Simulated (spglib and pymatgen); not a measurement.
**K$_{2}$MnF$_{6}$ in Fm-3m**

Space group Fm-3m (No. 225); a = b = c = 8.069 Å, α = β = γ = 90.00°

| atom | site | symmetry | x | y | z |
|---|---|---|---|---|---|
| K | 8c | -43m | 0.2500 | 0.2500 | 0.2500 |
| Mn | 4a | m-3m | 0.0000 | 0.0000 | 0.0000 |
| F | 24e | 4m.m | 0.0000 | 0.0000 | 0.2247 |

**Question.** Decompose the zone-centre vibrations into irreducible representations and say which are IR or Raman active.

**Answer.** Point group m-3m, 9 atoms in the primitive cell, 27 modes. Γ = A1g + Eg + T1g + 2T2g + 4T1u + T2u. Acoustic: T1u. IR active: 3T1u. Raman active: A1g + Eg + 2T2g. Silent: T1g + T2u. (Labels as in phonopy's character tables, standard setting.)

Structure: Materials Project mp-557397, relaxed with DFT. (spglib and pymatgen; tolerance 0.01 Å.)
